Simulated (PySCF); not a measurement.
**Computed properties of GeH₈N₂Si, SMILES N[SiH2][NH][GeH3]**

GeH₈N₂Si, SMILES N[SiH2][NH][GeH3]. Geometry: r2SCAN-D4/def2-SVP. The structure was generated by enumeration, and PubChem lists no compound with its InChIKey, so it may never have been made. One conformer was computed; it need not be the lowest. All values are computed for the isolated molecule unless a solvent is named; none is compared with measurement here.

**Structure.** All 30 harmonic modes at r2SCAN-D4/def2-SVP (PySCF) are real, so it is a minimum. With heavy atoms numbered as in [SiH2:1]([NH2:2])[NH:3][GeH3:4], the shortest bond between them is Si1–N2 at 1.727 Å and the longest N3–Ge4 at 1.839 Å.

**Vibrations.** The strongest infrared lines (harmonic, unscaled, degenerate partners summed) lie at 2179 cm⁻¹ (263 km/mol, H 97 %), 844 cm⁻¹ (222 km/mol, H 73 %, N 16 %, Si 10 %), 962 cm⁻¹ (205 km/mol, H 72 %, Si 19 %, N 8 %). The softest mode is at 55 cm⁻¹ and the zero-point energy is 51.9 kcal/mol.

**Electronic structure.** HF/def2-TZVP (PySCF) places the frontier levels at -10.46 and 3.36 eV, a gap of 13.82 eV, and gives a dipole moment of 1.07 D and a mean polarisability of 65.0 bohr³. PBE/def2-TZVP (PySCF) at the same geometry gives -5.81 and -0.36 eV, so its gap is 8.37 eV narrower. An orbital gap is neither the optical nor the fundamental gap.

**Excitations.** TDA-ωB97X/def2-SVPD (PySCF) has S1 at 6.59 eV (188 nm, f = 0.009, weak); the most intense of the 10 singlets computed lies at 8.32 eV (f = 0.18). T1 (TDA) is at 6.28 eV, 0.31 eV under S1. TDA-PBE/def2-SVPD (PySCF) puts S1 at 5.42 eV. No vertical singlet excitation falls in the visible range (under 3.1 eV).

**NMR.** GIAO shifts at HF/pcSseg-1 (PySCF) (non-relativistic, atoms alike by connectivity averaged): ¹H from -0.2 to 4.6 ppm against TMS; ²⁹Si at -36.8 ppm against TMS.
